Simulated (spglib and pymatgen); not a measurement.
## Tb₂B₄C in Immm

Space group Immm (No. 71); a = 3.283 Å, b = 6.586 Å, c = 7.612 Å, α = β = γ = 90.00°

```json
[
 {"atom": "Tb", "site": "4j", "symmetry": "mm2", "x": "0.5000", "y": "0.0000", "z": "0.2337"},
 {"atom": "B", "site": "4h", "symmetry": "m2m", "x": "0.0000", "y": "0.1341", "z": "0.5000"},
 {"atom": "B", "site": "4g", "symmetry": "m2m", "x": "0.0000", "y": "0.2264", "z": "0.0000"},
 {"atom": "C", "site": "2a", "symmetry": "mmm", "x": "0.0000", "y": "0.0000", "z": "0.0000"}
]
```

### Question
List all atoms of the conventional cell.

### Answer
14 atoms, in fractional coordinates:

| atom | x | y | z |
|---|---|---|---|
| Tb | 0.0000 | 0.5000 | 0.2663 |
| Tb | 0.0000 | 0.5000 | 0.7337 |
| Tb | 0.5000 | 0.0000 | 0.2337 |
| Tb | 0.5000 | 0.0000 | 0.7663 |
| B | 0.0000 | 0.1341 | 0.5000 |
| B | 0.0000 | 0.8659 | 0.5000 |
| B | 0.5000 | 0.3659 | 0.0000 |
| B | 0.5000 | 0.6341 | 0.0000 |
| B | 0.0000 | 0.2264 | 0.0000 |
| B | 0.0000 | 0.7736 | 0.0000 |
| B | 0.5000 | 0.2736 | 0.5000 |
| B | 0.5000 | 0.7264 | 0.5000 |
| C | 0.0000 | 0.0000 | 0.0000 |
| C | 0.5000 | 0.5000 | 0.5000 |

Structure: Materials Project mp-1025379, relaxed with DFT. Analysis: spglib and pymatgen, 0.01 Å.
